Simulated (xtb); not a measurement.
AlCl$_{2}$, charge +1, singlet, geometry from GFN2-xTB (such geometries of metal compounds can be far from the true shape), atoms displaced at random by about 0.1 Å a coordinate. Base run: GFN2-xTB run with xtb.

Here is a job for xtb.
```
$ xtb mol.xyz --gfn 2 --chrg 1 --opt --json

# file mol.xyz
3

Al    -0.01780932     0.06313467     0.08581905
Cl    -0.04794713    -0.13303126     2.01622823
Cl    -0.03921428     0.02055622    -1.80974988
```

Variants of this job, named by their change:

| change | ΔE vs base (mEh) | optimiser steps |
|---|---|---|
| base | 0.000 | 5 |
| engine = inertial | 0.000 | - |
| opt level = crude | 0.124 | 3 |
| opt level = lax | 0.000 | 5 |
| alpb = acetonitrile | … | 5 |
| opt level = vtight | 0.000 | 7 |
| opt level = extreme | 0.000 | 7 |
| engine = lbfgs | 0.000 | - |
| alpb = methanol | … | 5 |
| opt level = tight | 0.000 | 5 |

**Question.** What belongs in the gaps?

**Answer.** 
- alpb = acetonitrile, ΔE vs base (mEh): -76.103
- alpb = methanol, ΔE vs base (mEh): -78.599
